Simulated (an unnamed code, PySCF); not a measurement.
Isomers of CH5BOS: 1 is CB(O)S, 2 is CSBO; one conformer of each (the lowest of an xTB search), B3LYP-D3(BJ)/def2-TZVP minima.
Isomer 1 (charge 0, multiplicity 1):
| atom | x (Å) | y (Å) | z (Å) |
|---|---|---|---|
| C | -1.0383 | -0.3402 | -0.0973 |
| B | 0.3153 | 0.3737 | 0.2391 |
| O | 0.3117 | 1.7092 | 0.5061 |
| S | 1.9198 | -0.5175 | 0.2922 |
| H | -1.2553 | -1.1297 | 0.6275 |
| H | -0.9978 | -0.8229 | -1.0773 |
| H | -1.8718 | 0.3635 | -0.0956 |
| H | 1.1696 | 2.0972 | 0.7084 |
| H | 1.4467 | -1.7334 | -0.0199 |
Isomer 2 (charge 0, multiplicity 1):
| atom | x (Å) | y (Å) | z (Å) |
|---|---|---|---|
| C | -1.5885 | 0.0756 | -0.0570 |
| S | 0.0377 | 0.5407 | -0.7487 |
| B | 1.1826 | -0.1820 | 0.4485 |
| O | 2.5278 | -0.0590 | 0.3160 |
| H | -1.6506 | -1.0011 | 0.0772 |
| H | -1.7582 | 0.5815 | 0.8901 |
| H | -2.3418 | 0.3929 | -0.7746 |
| H | 0.7690 | -0.7896 | 1.3857 |
| H | 2.8219 | 0.4410 | -0.4539 |

No zero-point or thermal terms.

Cores are frozen in the correlated methods. Rows in 3-21G, 6-31G* carry no dispersion term and start afresh at each structure (6-31G* with six Cartesian d functions).

Codes used: unnamed code (Gaussian basis) for Hartree–Fock, density functionals and correlated methods; PySCF for 3-21G rows, 6-31G* rows, the dispersion terms. Values without a source in brackets are computed.

```json
[
 {"level": "HF/6-31G*", "electronic energy of isomer 2 less that of isomer 1 (kcal/mol)": "11.54"},
 {"level": "PBE-D3(BJ)/def2-TZVPP", "electronic energy of isomer 2 less that of isomer 1 (kcal/mol)": "13.43"},
 {"level": "r2SCAN/def2-TZVPP", "electronic energy of isomer 2 less that of isomer 1 (kcal/mol)": "14.46"},
 {"level": "r2SCAN-D3(BJ)/def2-TZVPP", "electronic energy of isomer 2 less that of isomer 1 (kcal/mol)": "14.50"},
 {"level": "B3LYP/3-21G", "electronic energy of isomer 2 less that of isomer 1 (kcal/mol)": "13.52"},
 {"level": "PBE0/def2-TZVPP", "electronic energy of isomer 2 less that of isomer 1 (kcal/mol)": "14.10"},
 {"level": "wB97M-V/def2-TZVPP", "electronic energy of isomer 2 less that of isomer 1 (kcal/mol)": "14.45"},
 {"level": "MP2/cc-pV(D+d)Z", "electronic energy of isomer 2 less that of isomer 1 (kcal/mol)": "…"},
 {"level": "CCSD(T)/cc-pV(T+d)Z", "electronic energy of isomer 2 less that of isomer 1 (kcal/mol)": "14.35"}
]
```

Problem. Complete the blanks.

Solution. 
- MP2/cc-pV(D+d)Z, electronic energy of isomer 2 less that of isomer 1 (kcal/mol): 15.10

The unnamed code is an electronic-structure program.
